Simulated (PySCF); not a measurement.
Gas-phase reaction: 2 SiH₂ClNH₂ + N → 3 NH₂ + 2 Cl + 2 SiH

Computed with PySCF and rigid-rotor harmonic-oscillator thermochemistry at 1 bar. † marks an energy on the PBE0/def2-TZVP geometry and frequencies; other levels use their own. 6-31G* has spherical d functions here. Open shells (unrestricted): N (multiplicity 4), NH₂ (multiplicity 2), Cl (multiplicity 2), SiH (multiplicity 2); the rest are closed-shell singlets. Spin-orbit splitting is ignored; it lowers the true energy and changes the entropy of Cl, SiH. SiH₂ClNH₂: computed as isolated molecules; such fragments, hydroxides, amides, oligomers or adducts are transient or little studied in the gas.

HF/6-31G* gives ΔH°(298 K) = 1268 kJ.

What do r2SCAN/def2-TZVP†, BLYP/def2-TZVP†, M06-2X/def2-TZVP† give?

r2SCAN/def2-TZVP†: 1548 kJ; BLYP/def2-TZVP†: 1399 kJ; M06-2X/def2-TZVP†: 1581 kJ. For scale, ΔH°(298 K) is 1268 kJ at this level, 1566 kJ at ωB97M-V/def2-TZVP†, and runs from 1268 to 1757 kJ over the 20 levels computed († marks an energy on the PBE0/def2-TZVP geometry).
